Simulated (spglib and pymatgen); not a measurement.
# LiCd₃ in Fm-3m

Space group Fm-3m (No. 225); a = b = c = 6.7934 Å, α = β = γ = 90.00°

```csv
atom,site,symmetry,x,y,z
Li,4a,m-3m,0.0000,0.0000,0.0000
Cd,8c,-43m,0.2500,0.2500,0.2500
Cd,4b,m-3m,0.5000,0.5000,0.5000
```

Q: Expand the sites to the full conventional cell.

A: 16 atoms, in fractional coordinates:

```json
[
 {"atom": "Li", "x": "0.0000", "y": "0.0000", "z": "0.0000"},
 {"atom": "Li", "x": "0.0000", "y": "0.5000", "z": "0.5000"},
 {"atom": "Li", "x": "0.5000", "y": "0.0000", "z": "0.5000"},
 {"atom": "Li", "x": "0.5000", "y": "0.5000", "z": "0.0000"},
 {"atom": "Cd", "x": "0.2500", "y": "0.2500", "z": "0.2500"},
 {"atom": "Cd", "x": "0.2500", "y": "0.2500", "z": "0.7500"},
 {"atom": "Cd", "x": "0.2500", "y": "0.7500", "z": "0.2500"},
 {"atom": "Cd", "x": "0.2500", "y": "0.7500", "z": "0.7500"},
 {"atom": "Cd", "x": "0.7500", "y": "0.2500", "z": "0.2500"},
 {"atom": "Cd", "x": "0.7500", "y": "0.2500", "z": "0.7500"},
 {"atom": "Cd", "x": "0.7500", "y": "0.7500", "z": "0.2500"},
 {"atom": "Cd", "x": "0.7500", "y": "0.7500", "z": "0.7500"},
 {"atom": "Cd", "x": "0.0000", "y": "0.0000", "z": "0.5000"},
 {"atom": "Cd", "x": "0.0000", "y": "0.5000", "z": "0.0000"},
 {"atom": "Cd", "x": "0.5000", "y": "0.0000", "z": "0.0000"},
 {"atom": "Cd", "x": "0.5000", "y": "0.5000", "z": "0.5000"}
]
```

Coordinates from mp-973940 of the Materials Project (computed, not measured). By spglib and pymatgen, symprec 0.01 Å.
